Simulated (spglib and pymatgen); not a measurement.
Y$_{3}$SnC in Pm-3m

Space group Pm-3m (No. 221); a = 4.8869 Å, b = 4.8869 Å, c = 4.8869 Å, α = 90.00°, β = 90.00°, γ = 90.00°

```csv
atom,site,symmetry,x,y,z
Y,3c,4/mm.m,0.0000,0.5000,0.5000
Sn,1a,m-3m,0.0000,0.0000,0.0000
C,1b,m-3m,0.5000,0.5000,0.5000
```

**Question.** Expand the sites to the full conventional cell.

**Answer.** 5 atoms, in fractional coordinates:

| atom | x | y | z |
|---|---|---|---|
| Y | 0.0000 | 0.5000 | 0.5000 |
| Y | 0.5000 | 0.0000 | 0.5000 |
| Y | 0.5000 | 0.5000 | 0.0000 |
| Sn | 0.0000 | 0.0000 | 0.0000 |
| C | 0.5000 | 0.5000 | 0.5000 |

Structure: Materials Project mp-10608, relaxed with DFT. By spglib and pymatgen, symprec 0.01 Å.
